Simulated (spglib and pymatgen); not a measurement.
Space group P2₁/c (No. 14); a = 7.180 Å, b = 13.216 Å, c = 13.325 Å, α = 90.00°, β = 90.39°, γ = 90.00°

```tsv
atom	site	symmetry	x	y	z
K	4e	1	0.2856	0.2029	0.0377
Eu	4e	1	0.2191	0.5381	0.2385
Eu	4e	1	0.7240	0.3374	0.2503
Cl	4e	1	0.0577	0.9725	0.1308
Cl	4e	1	0.7374	0.1841	0.1033
Cl	4e	1	0.5125	0.1760	0.3295
Cl	4e	1	0.0297	0.9257	0.3826
Cl	4e	1	0.4579	0.4400	0.3730
Cl	4e	1	0.0029	0.7031	0.1756
Cl	4e	1	0.4526	0.4116	0.1178
```

### Question
Decompose the zone-centre vibrations into irreducible representations and say which are IR or Raman active.

### Answer
Point group 2/m, 40 atoms in the primitive cell, 120 modes. Γ = 30Ag + 30Bg + 30Au + 30Bu. Acoustic: Au + 2Bu. IR active: 29Au + 28Bu. Raman active: 30Ag + 30Bg. Silent: none. (Labels as in phonopy's character tables, standard setting.)

The structure is the DFT-relaxed one (GGA, GGA+U or r2SCAN) of Materials Project entry mp-1211760. Worked out with spglib and pymatgen to 0.01 Å.
